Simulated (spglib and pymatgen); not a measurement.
## ScIn$_{2}$ in Cmmm

```cif
data_In8Sc4
_chemical_formula_sum 'Sc4 In8'
_space_group_name_H-M_alt 'Cmmm'
_space_group_IT_number 65
_space_group_name_Hall '-C 2 2'
_cell_length_a 4.46820
_cell_length_b 13.65718
_cell_length_c 4.45889
_cell_angle_alpha 90.000
_cell_angle_beta 90.000
_cell_angle_gamma 90.000
loop_
_atom_site_label
_atom_site_type_symbol
_atom_site_symmetry_multiplicity
_atom_site_Wyckoff_symbol
_atom_site_fract_x
_atom_site_fract_y
_atom_site_fract_z
_atom_site_occupancy
Sc1 Sc 4 j 0.50000 0.34357 0.50000 1
In1 In 4 i 0.00000 0.32392 0.00000 1
In2 In 2 c 0.00000 0.50000 0.50000 1
In3 In 2 a 0.00000 0.00000 0.00000 1
```

Describe the stacking of atomic layers parallel to (100) and the surface mesh of an ideal cut.

Surface mesh 4.459 Å × 13.657 Å, angle 90.0°, area 60.90 Å². The stacking repeats (up to a lateral shift) every 2.234 Å. Layers (atoms within 0.1 Å grouped), per mesh:

```json
[
 {"layer": "1", "height (Å)": "0.00", "atoms": "In4 Sc2", "gap to next (Å)": "2.23"}
]
```

The structure is the DFT-relaxed one (GGA, GGA+U or r2SCAN) of Materials Project entry mp-1206268. Analysis: spglib and pymatgen, 0.01 Å.
